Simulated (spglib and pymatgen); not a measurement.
Cs₃FeSe₃: one structure

```cif
data_Cs24Fe8Se24
_chemical_formula_sum 'Cs24 Fe8 Se24'
_space_group_name_H-M_alt 'Cmce'
_space_group_IT_number 64
_space_group_name_Hall '-C 2ac 2'
_cell_length_a 20.50726
_cell_length_b 7.54470
_cell_length_c 14.08450
_cell_angle_alpha 90.000
_cell_angle_beta 90.000
_cell_angle_gamma 90.000
loop_
_atom_site_label
_atom_site_type_symbol
_atom_site_symmetry_multiplicity
_atom_site_Wyckoff_symbol
_atom_site_fract_x
_atom_site_fract_y
_atom_site_fract_z
_atom_site_occupancy
Cs1 Cs 8 f 0.00000 0.36415 0.18026 1
Cs2 Cs 16 g 0.32452 0.14672 0.12550 1
Fe1 Fe 8 d 0.08043 0.00000 0.00000 1
Se1 Se 8 f 0.00000 0.28903 0.43399 1
Se2 Se 16 g 0.14602 0.13725 0.11802 1
```

Q: Compute the powder pattern for neutron radiation (λ = 1.5401 Å).

A: Simulated powder pattern, neutron, λ = 1.5401 Å (kinematic, ideal powder, no thermal factors, coherent scattering alone; the 30 strongest lines at most, above 1 %, up to 2θ = 90°):

```csv
2θ (°),d (Å),I/Imax (%),hkl
8.61,10.254,33,(200)
12.56,7.042,40,(002)
13.98,6.326,100,(111)
22.70,3.913,35,(113)
25.26,3.521,23,(004)
25.49,3.491,35,(511)
25.92,3.434,45,(221)
26.04,3.418,40,(600)
27.78,3.208,23,(512)
28.27,3.153,22,(114)
30.05,2.970,58,(421)
30.36,2.941,28,(023)
30.89,2.891,33,(314)
35.14,2.551,32,(423)
35.40,2.533,32,(620)
36.60,2.452,67,(604)
37.70,2.383,23,(622)
46.25,1.961,36,(715)+(334)
46.51,1.950,33,(533)
48.06,1.891,34,(731)
48.68,1.868,26,(135)
51.41,1.775,27,(027)
52.12,1.753,27,(11 1 2)
54.26,1.689,27,(11 1 3)
55.09,1.665,35,(408)
55.18,1.663,37,(044)
55.59,1.651,28,(640)
58.52,1.575,30,(627)
79.25,1.207,26,(13 3 5)
79.48,1.204,32,(648)+(049)
```

The structure is the DFT-relaxed one (GGA, GGA+U or r2SCAN) of Materials Project entry mp-1194302. (spglib and pymatgen; tolerance 0.01 Å.)
